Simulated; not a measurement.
## Functionals side by side, with their cost (level): Sr4Bi2O (P1, 7 atoms in the cell)

Cell: a = 9.5158 Å, b = 9.5158 Å, c = 9.5158 Å, α = 149.35°, β = 149.35°, γ = 43.90°.

Program: an electronic-structure code, default PAW files made with PBE; each row names its functional.

Base settings: basis.ecutwfc = 420 eV; kpoints.mp_grid.grid = 2 2 3; hamiltonian.xc = hse06; hamiltonian.pseudopotentials = {kind: paw} (the program's default PAW files); scf.occupations.method = gaussian; scf.occupations.width = 0.02 eV.

Differences are taken from HSE06, a reference of convenience: it is no measurement, and no ranking of the functionals follows.

Core times come from one kind of shared machine and are given to one figure; runs under 30 s give none.

The starting cell comes from a database of computed structures (which also holds hypothetical and non-ambient phases and stackings), without a prior relaxation at this level. Its atoms were displaced at random from the sites of space group no. 107. Spin-orbit coupling is off. The program's pressure includes its estimate of the finite-basis (Pulay) stress. Another mesh or the band path of this cell gives a smaller gap, so this value is not converged in the mesh.

| level | gap on the mesh less reference (eV) | pressure less reference (GPa) | largest difference in the force on any atom (eV/Å) | core time / reference (rough) |
|---|---|---|---|---|
| PBEsol | -0.716 | -1.14 | 0.068 | – |
| PBE0 | 0.615 | -0.04 | 0.005 | 0.9 |
| HSE06 | 0.000 | 0.00 | 0.000 | 1 |

PBEsol ran in under 30 s, against roughly 100 s for HSE06.

Keys are those of the program.
